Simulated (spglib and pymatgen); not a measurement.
## SmGaPd in Pnma

```cif
data_Ga4Pd4Sm4
_chemical_formula_sum 'Sm4 Ga4 Pd4'
_space_group_name_H-M_alt 'Pnma'
_space_group_IT_number 62
_space_group_name_Hall '-P 2ac 2n'
_cell_length_a 7.11463
_cell_length_b 4.52739
_cell_length_c 7.57593
_cell_angle_alpha 90.000
_cell_angle_beta 90.000
_cell_angle_gamma 90.000
loop_
_atom_site_label
_atom_site_type_symbol
_atom_site_symmetry_multiplicity
_atom_site_Wyckoff_symbol
_atom_site_fract_x
_atom_site_fract_y
_atom_site_fract_z
_atom_site_occupancy
Sm1 Sm 4 c 0.01983 0.25000 0.69830 1
Ga1 Ga 4 c 0.17583 0.25000 0.07887 1
Pd1 Pd 4 c 0.28952 0.25000 0.40726 1
```

### Question
Describe the stacking of atomic layers parallel to (010) and the surface mesh of an ideal cut.

### Answer
Surface mesh 7.115 Å × 7.576 Å, angle 90.0°, area 53.90 Å². The stacking repeats (up to a lateral shift) every 4.527 Å. Layers (atoms within 0.1 Å grouped), per mesh:

| layer | height (Å) | atoms | gap to next (Å) |
|---|---|---|---|
| 1 | 0.00 | Ga2 Pd2 Sm2 | 2.26 |
| 2 | 2.26 | Ga2 Pd2 Sm2 | 2.26 |

Coordinates from mp-1102601 of the Materials Project (computed, not measured). By spglib and pymatgen, symprec 0.01 Å.
